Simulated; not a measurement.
# Quick settings and what they miss: Hf6NiBi2 (P1, 9 atoms in the cell)

Self-consistent single point.

```
Hf6NiBi2
1.0
    7.76891     0.00000     0.00000
   -3.88445     6.72807     0.00000
    0.00000     0.00000     3.66124
Hf Ni Bi
6 1 2
Direct
  0.23412   0.00848   0.49576
  0.76653   0.76856   0.50290
  0.99633   0.23355   0.51837
  0.60587   0.99570   0.98655
  0.40469   0.39467   0.99053
  0.98951   0.59798   0.98894
  0.01207   0.00875   0.00631
  0.33561   0.66320   0.51345
  0.65528   0.32911   0.49717
```

Method: LDA (PW92), PAW files made with PBE (plane waves).

Base settings: basis.ecutwfc = 420 eV; kpoints.mp_grid.grid = 3 3 6; hamiltonian.xc = lda; hamiltonian.pseudopotentials = {kind: paw} (the program's default PAW files); scf.occupations.method = fermi_dirac; scf.occupations.width = 0.1 eV.

Tight run (finer mesh or higher cutoff; not a proven limit): basis.ecutwfc: 420 eV → 590 eV; kpoints.mp_grid.grid: 3 3 6 → 5 5 9; scf.convergence.dr2_threshold: default (1e-07 eV) → 1e-09 eV. It gave Fermi level (on the code's own zero) 17.47 eV; pressure -5.23 GPa; largest force (vector length) 1.093 eV/Å.

Quick runs, as changes from the base:
- A: the base itself
- B: basis.ecutwfc: 420 eV → 250 eV; kpoints.mp_grid.grid: 3 3 6 → 1 1 1; scf.occupations.method: fermi_dirac → cold; scf.occupations.width: 0.1 eV → 0.136 eV
- C: basis.ecutwfc: 420 eV → 295 eV; kpoints.mp_grid.grid: 3 3 6 → 4 4 4; scf.occupations.width: 0.1 eV → 0.2 eV
- D: basis.ecutwfc: 420 eV → 210 eV; kpoints.mp_grid.grid: 3 3 6 → 2 2 2; scf.occupations.width: 0.1 eV → 0.5 eV; kpoints.mp_grid.shift: default → 0.5 0.5 0.5; scf.convergence.dr2_threshold: default (1e-07 eV) → 0.0001 eV
- E: basis.ecutwfc: 420 eV → 335 eV; kpoints.mp_grid.grid: 3 3 6 → 2 2 2; scf.occupations.method: fermi_dirac → gaussian; scf.occupations.width: 0.1 eV → 0.5 eV

Energies are extrapolated to zero smearing width, which holds to low order in the width alone.

Dashes: time of B, D, E, under 30 s.

The count of work is k-points × plane waves × bands × iterations; it is no time. Core times come from one kind of shared machine and are given to one figure; runs under 30 s give none.

Pressures in the table are the program's without its Pulay estimate, at a fixed set of plane waves; the tight run's value above holds the estimate.

The starting cell comes from a database of computed structures (which also holds hypothetical and non-ambient phases and stackings), without a prior relaxation at this level. Its atoms were displaced at random from the sites of space group no. 189. Spin polarisation is off. In the base run, with a pressure of about -5 GPa the cell is away from its equilibrium volume at this level. In the base run, forces exceed 1 eV/Å.

| run | energy less tight (meV/atom) | pressure less tight (GPa) | largest miss in a force vector (eV/Å) | count of work / tight | core time / tight (rough) |
|---|---|---|---|---|---|
| A | 0.7 | -0.02 | 0.022 | 0.12 | 0.1 |
| B | 1482.0 | -45.23 | 2.391 | 0.0017 | – |
| C | 138.1 | -9.54 | 0.108 | 0.079 | 0.09 |
| D | 4128.9 | -148.00 | 0.320 | 0.0043 | – |
| E | 62.6 | -1.18 | 0.134 | 0.021 | – |

Among the runs at the tight run's level, the energy misses run from 0.7 to 4128.9 meV/atom.

Left out of this page: 1 run of the series outside the window shown, repeating another row's setting, or not comparable.

Keys are those of the program.
